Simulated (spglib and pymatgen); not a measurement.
## CrCdF₆: one structure

Input:

```yaml
crystal:
  lattice:
    - [2.54277, 1.46807, 4.70429]
    - [-2.54277, 1.46807, 4.70429]
    - [0.00000, -2.93614, 4.70429]
  atoms:
    - { symbol: Cr, position: [0.00000, 0.00000, 0.00000] }
    - { symbol: Cd, position: [0.50000, 0.50000, 0.50000] }
    - { symbol: F, position: [0.06930, 0.78557, 0.37122] }
    - { symbol: F, position: [0.93070, 0.21443, 0.62878] }
    - { symbol: F, position: [0.78557, 0.37122, 0.06930] }
    - { symbol: F, position: [0.21443, 0.62878, 0.93070] }
    - { symbol: F, position: [0.37122, 0.06930, 0.78557] }
    - { symbol: F, position: [0.62878, 0.93070, 0.21443] }
```

Question: Determine the space group and list the independent atoms.

Answer: Trigonal, point group -3, Pearson symbol hR8; the primitive cell holds 8 atoms. Sites, in one of the equivalent choices of origin:

Space group R-3, hexagonal axes (No. 148); a = b = 5.086 Å, c = 14.113 Å, α = β = 90.00°, γ = 120.00°

| atom | site | symmetry | x | y | z |
|---|---|---|---|---|---|
| Cr | 3a | -3. | 0.0000 | 0.0000 | 0.0000 |
| Cd | 3b | -3. | 0.0000 | 0.0000 | 0.5000 |
| F | 18f | 1 | 0.2959 | 0.0061 | 0.0754 |

The structure is the DFT-relaxed one (GGA, GGA+U or r2SCAN) of Materials Project entry mp-559161. (spglib and pymatgen; tolerance 0.01 Å.)
